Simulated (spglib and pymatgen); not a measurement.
Space group P6₃/mmc (No. 194); a = b = 8.7759 Å, c = 9.5119 Å, α = β = 90.00°, γ = 120.00°

```json
[
 {"atom": "Dy", "site": "6h", "symmetry": "mm2", "x": "0.1932", "y": "0.3864", "z": "0.2500"},
 {"atom": "Al", "site": "4f", "symmetry": "3m.", "x": "0.3333", "y": "0.6667", "z": "0.0115"},
 {"atom": "Al", "site": "12k", "symmetry": ".m.", "x": "0.3263", "y": "0.1632", "z": "0.0751"},
 {"atom": "Al", "site": "6h", "symmetry": "mm2", "x": "0.5611", "y": "0.1223", "z": "0.2500"},
 {"atom": "Al", "site": "2b", "symmetry": "-6m2", "x": "0.0000", "y": "0.0000", "z": "0.2500"},
 {"atom": "Os", "site": "6g", "symmetry": ".2/m.", "x": "0.5000", "y": "0.5000", "z": "0.5000"},
 {"atom": "Os", "site": "2a", "symmetry": "-3m.", "x": "0.0000", "y": "0.0000", "z": "0.0000"}
]
```

Which lines does a powder of this crystal give with Mo Kα radiation (λ = 0.71073 Å)?

Simulated powder pattern, Mo Kα, λ = 0.71073 Å (kinematic, ideal powder, no thermal factors, no anomalous dispersion; the 30 strongest lines at most, above 1 %, up to 2θ = 45°):

```
2θ (°)  d (Å)  I/Imax (%)         hkl
------  -----  ----------  ----------
6.86    5.938          13  (1 0 -1 1)
8.57    4.756         7.0      (0002)
10.73   3.800          31  (2 0 -2 0)
11.56   3.529          21  (2 0 -2 1)
13.75   2.969         100  (2 0 -2 2)
14.21   2.873         7.8  (2 1 -3 0)
16.62   2.459          13  (2 1 -3 2)
16.69   2.448          12  (3 0 -3 1)
16.79   2.435          25  (2 0 -2 3)
17.19   2.378          25      (0004)
18.64   2.194          59  (2 2 -4 0)
20.31   2.016          19  (2 0 -2 4)
20.55   1.992          16  (2 2 -4 2)
20.69   1.979         6.0  (3 0 -3 3)
21.56   1.900         6.8  (4 0 -4 0)
23.24   1.764          23  (4 0 -4 2)
23.92   1.715         5.7  (3 2 -5 1)
25.46   1.613          35  (2 2 -4 4)
27.70   1.484         9.5  (4 0 -4 4)
28.11   1.463          20  (2 0 -2 6)
28.65   1.436         5.7  (4 2 -6 0)
29.96   1.375          24  (4 2 -6 2)
32.59   1.267         7.6  (6 0 -6 0)
33.60   1.229         9.9  (4 2 -6 4)
33.76   1.224         8.0  (6 0 -6 2)
33.95   1.217          10  (4 0 -4 6)
37.07   1.118         6.7  (6 0 -6 4)
39.01   1.064          14  (4 2 -6 6)
39.75   1.045         7.7  (2 2 -4 8)
43.28   0.964         8.9  (6 2 -8 4)
```

Coordinates from mp-1213200 of the Materials Project (computed, not measured). Worked out with spglib and pymatgen to 0.01 Å.
